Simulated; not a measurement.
A self-consistent single point of Cd (P-3m1, 2 atoms in the cell) with the unnamed code.

Method: PBE, harder PAW files (source: dft) (plane waves; the unnamed code).

```
Cd
1.0
    1.48553    -2.57301     0.00000
    1.48553     2.57301     0.00000
    0.00000     0.00000     5.60314
Cd
2
Direct
  0.33333   0.66667   0.25892
  0.66667   0.33333   0.75000
```

Reference input (self-consistent single point, DFT, PBE, plane waves, default PAW files): basis.ecutwfc = 420 eV; kpoints.mp_grid.grid = 13 13 6; hamiltonian.xc = pbe; hamiltonian.pseudopotentials = {kind: paw} (the program's default PAW files); scf.occupations.method = gaussian; scf.occupations.width = 0.1 eV. This run's input differs from it in these lines:

Input for the unnamed code:
```diff
@@ -9,3 +9,3 @@
 basis:
-  ecutwfc: 420.0
+  ecutwfc: 365.0
 kpoints:
@@ -14,3 +14,3 @@
   xc: pbe
-  pseudopotentials: { kind: paw }
+  pseudopotentials: { kind: paw, source: dft }
 scf:
```

The program printed (abridged):

```
SCF iter   1: F=—  HF=-16511.208426 eV  |F-HF|=—  |Δ(HF+E_count)|=         —  Δρ=3.86e-2  dr2=5.72e-1  ethr=3.10e-3  ⟨swp⟩=3.8  Hψ=8637  notcnv=0
all-band conjugate gradients solve this SCF's bands
preconditioner: auto → Kerker (q_TF=auto, 2.697 Å⁻¹)
SCF iter   2: F=—  HF=-16511.093166 eV  |F-HF|=—  |Δ(HF+E_count)|=   1.15e-1  Δρ=1.65e-2  dr2=1.22e-1  ethr=1.43e-3  ⟨swp⟩=3.0  Hψ=5140  notcnv=0  defer=6
   [... lines left out ...]
SCF iter   4: F=—  HF=-16511.083744 eV  |F-HF|=—  |Δ(HF+E_count)|=   2.77e-3  Δρ=9.78e-4  dr2=2.46e-4  ethr=4.09e-5  ⟨swp⟩=2.2  Hψ=5548  notcnv=0  defer=6
SCF iter   5: F=—  HF=-16511.083918 eV  |F-HF|=—  |Δ(HF+E_count)|=   1.73e-4  Δρ=3.34e-4  dr2=3.44e-5  ethr=6.14e-7  ⟨swp⟩=2.0  Hψ=4942  notcnv=0  defer=6
SCF iter   6: F=—  HF=-16511.083922 eV  |F-HF|=—  |Δ(HF+E_count)|=   4.28e-6  Δρ=8.28e-5  dr2=2.64e-6  ethr=8.61e-8  ⟨swp⟩=2.0  Hψ=4033  notcnv=0  defer=6
SCF iter   7: F=-16511.083922 eV  HF=-16511.083922 eV  |F-HF|=8.51e-9  |Δ(HF+E_count)|=   3.90e-7  Δρ=1.24e-5  dr2=9.31e-8  ethr=2.50e-10  ⟨swp⟩=2.6  Hψ=9607  notcnv=0
SCF 1 converged in 7 iterations: F = -16511.083922 eV  dr2 = 9.31e-8
Free energy (F): -16511.083922 eV
Internal energy: -16511.081305 eV  (E = F + TS)
E sigma→0 (E₀):  -16511.082614 eV
Entropy (-TS):   -0.002618 eV (-1.309 meV/atom)
Fermi energy:    14.746744 eV
--- Forces (eV/Å), atoms counted from 1 ---
  atom   1  Cd     0.00000000     0.00000000    -0.10834696
  atom   2  Cd     0.00000000    -0.00000000     0.10834696
--- Stress (GPa, compression-positive) ---
        3.731158      -0.000000      -0.000000
        0.000000       3.731158      -0.000000
       -0.000000      -0.000000       2.132228
  P = ⅓ Tr σ = 3.1982 GPa (31.982 kbar)
  The stress holds the Pulay correction. Without it, at fixed plane waves, as pw.x and ABINIT print it: P = -21.3594 GPa
```

The run converged in 7 iterations. Against the reference run the pressure goes from 3.34 to 3.20 GPa and the largest force goes from 0.103 to 0.108 eV/Å.

The starting cell has typed, rounded lattice constants, without a prior relaxation at this level. Its lattice was rescaled by up to half a per cent. One atom was moved a little off its site on purpose. The unnamed code's pressure includes its estimate of the finite-basis (Pulay) stress. Without the estimate this run gives -21.36 GPa. The cutoff lies below the one recommended for these files.
